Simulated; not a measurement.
MD summary: AlN near 300 K

System: AlN (zinc blende; a metastable form), cell Al32N32, started from the crystal [in the run: it stayed crystalline; mean temperature 287 K (target 300 K); density 3.17 g/cm³, volume +2 % from the start crystal's].

All values below come from PBE (plane waves, PAW).

```
Quantity                                                            Value
-----------------  ------------------------------------------------------
number of atoms                                                        64
time step                                   1.0 fs; target pressure 0 GPa
sampled time       3.0 ps (NVE); in preparation the cell's shape was held
plane-wave cutoff                                                  420 eV
k-points                                                           Γ only
Fermi-Dirac width                                                0.026 eV
spin                                not polarised; no spin-orbit coupling
```

| Property | Result |
|---|---|
| mean temperature | 287 K |
| mean pressure | 0.14 GPa |
| volume per atom | 10.7 Å³ |
| density | 3.17 g/cm³ |
| first peak of g(Al-Al) | 3.11 Å, height 14.5 |
| first peak of g(Al-N) | 1.90 Å, height 15.4 |
| first minimum of g(Al-N) | near 2.6 Å (within a stretch where g is nil) |
| first peak of g(N-N) | 3.11 Å, height 13.5 |
| coordination of Al (bonds up to Al-N 2.62 Å) | 4.00 (4-fold 100 %) |
| coordination of N (bonds up to Al-N 2.62 Å) | 4.00 (4-fold 100 %) |
| N-Al-N angle | mean 109°, spread 3°, most frequent near 110° |
| Al-N-Al angle | mean 109°, spread 3°, most frequent near 110° |
| state | no diffusion is seen within 3.0 ps, and the crystal keeps its order |
| mean vibrational (phonon) frequency | 15.9 THz |
| list of vibrational (phonon) peaks (above a quarter of the tallest; of peaks within two resolution widths the taller alone) | 7.1, 10.4, 13.4, 18.7 THz (resolution 0.7 THz) |
| Kohn-Sham gap at the supercell's Γ point, along the run | mean 3.14 eV, spread 0.03, from 3.05 to 3.22 eV |

The cell was prepared with CHGNet: settle: 1200 steps of 1.0 fs, 300 K, Langevin with a Berendsen-type barostat every 10 steps; hold: 300 steps, 300 K, NVT (Langevin) at the mean cell. DFT then ran 330 Langevin steps, with the cell rescaled towards the target pressure between stages. A crystal that survives a few picoseconds in a small periodic cell needn't be the stable phase at this temperature. Nuclei are classical, so zero-point motion is missing. On the run's last frame a denser k-mesh moved the forces by 0.013 eV/Å rms, the static pressure by 0.16 GPa and the free energy by -15 meV/atom, which is about how far such values are converged. Warnings of the run: stress scf threshold loose, symmetry auto disabled.

The cell is small and the run short, so the averages carry size and sampling errors.

The run took roughly 3 core-hours.
